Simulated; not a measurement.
Unnamed-code run on Y (P-3m1, 2 atoms in the cell): self-consistent single point.

Level of theory: PBE, harder PAW files (source: dft) (plane waves; the unnamed code).

```xyz
2
Lattice="1.8195 -3.1515 0.0000 1.8195 3.1515 0.0000 0.0000 0.0000 5.7128" Properties=species:S:1:pos:R:3 pbc="T T T"
Y      1.8195     1.0505     1.4782
Y      1.8195    -1.0505     4.2846
```

Reference input (self-consistent single point, DFT, PBE, plane waves, PAW files): basis.ecutwfc = 30.9 Ry; kpoints.mp_grid.grid = 10 10 6; hamiltonian.xc = pbe; hamiltonian.pseudopotentials = {kind: paw} (the program's default PAW files); scf.occupations.method = gaussian; scf.occupations.width = 0.0073 Ry. This run's input differs from it in these lines:

Input for the unnamed code:
```diff
@@ -10,3 +10,3 @@
 basis:
-  ecutwfc: 30.9 Ry
+  ecutwfc: 16.9 Ry
 kpoints:
@@ -17,4 +17,4 @@
   pseudopotentials:
-    paw: { folder: ./paw }
     kind: paw
+    source: dft
 scf:
```

The program printed (abridged):

```
SCF iter   1: F=—  HF=-7697.457229 eV  |F-HF|=—  |Δ(HF+E_count)|=         —  Δρ=2.18e-2  dr2=3.06e-1  ethr=3.10e-3  ⟨swp⟩=4.8  Hψ=4852  notcnv=0
all-band conjugate gradients solve this SCF's bands
preconditioner: auto → Kerker (q_TF=auto, 2.275 Å⁻¹)
SCF iter   2: F=—  HF=-7697.409023 eV  |F-HF|=—  |Δ(HF+E_count)|=   4.82e-2  Δρ=1.26e-2  dr2=1.17e-1  ethr=1.39e-3  ⟨swp⟩=2.0  Hψ=1880  notcnv=0  defer=7
   [... lines left out ...]
SCF iter   4: F=—  HF=-7697.387593 eV  |F-HF|=—  |Δ(HF+E_count)|=   1.54e-4  Δρ=7.88e-4  dr2=2.69e-4  ethr=1.35e-5  ⟨swp⟩=2.9  Hψ=1854  notcnv=0  defer=7
SCF iter   5: F=—  HF=-7697.387512 eV  |F-HF|=—  |Δ(HF+E_count)|=   8.09e-5  Δρ=1.12e-4  dr2=3.51e-6  ethr=1.22e-6  ⟨swp⟩=2.6  Hψ=1884  notcnv=0  defer=7
SCF iter   6: F=—  HF=-7697.387407 eV  |F-HF|=—  |Δ(HF+E_count)|=   1.05e-4  Δρ=1.39e-5  dr2=1.16e-7  ethr=1.59e-8  ⟨swp⟩=2.8  Hψ=1902  notcnv=0  defer=7
SCF iter   7: F=-7697.387407 eV  HF=-7697.387407 eV  |F-HF|=3.38e-10  |Δ(HF+E_count)|=   1.19e-8  Δρ=2.50e-6  dr2=3.28e-9  ethr=4.55e-10  ⟨swp⟩=4.5  Hψ=3654  notcnv=0
SCF 1 converged in 7 iterations: F = -7697.387407 eV  dr2 = 3.28e-9
Free energy (F): -7697.387407 eV
Internal energy: -7697.371087 eV  (E = F + TS)
E sigma→0 (E₀):  -7697.379247 eV
Entropy (-TS):   -0.016320 eV (-8.160 meV/atom)
Fermi energy:    9.533077 eV
--- Forces (eV/Å), atoms counted from 1 ---
  atom   1  Y     -0.00000000     0.00000000    -0.19222196
  atom   2  Y      0.00000000    -0.00000000     0.19222196
--- Stress (GPa, compression-positive) ---
        0.680541       0.000000      -0.000000
       -0.000000       0.680541       0.000000
       -0.000000      -0.000000      -0.209150
  P = ⅓ Tr σ = 0.3840 GPa (3.840 kbar)
  The stress holds the Pulay correction. Without it, at fixed plane waves, as pw.x and ABINIT print it: P = -14.5125 GPa
```

The run converged in 7 iterations. Against the reference run the pressure goes from 0.11 to 0.38 GPa and the largest force goes from 0.181 to 0.192 eV/Å.

The starting cell has typed, rounded lattice constants, without a prior relaxation at this level. Its lattice was rescaled by up to half a per cent. One atom was moved a little off its site on purpose. The unnamed code's pressure includes its estimate of the finite-basis (Pulay) stress. Without the estimate this run gives -14.51 GPa. The cutoff lies below the one recommended for these files.
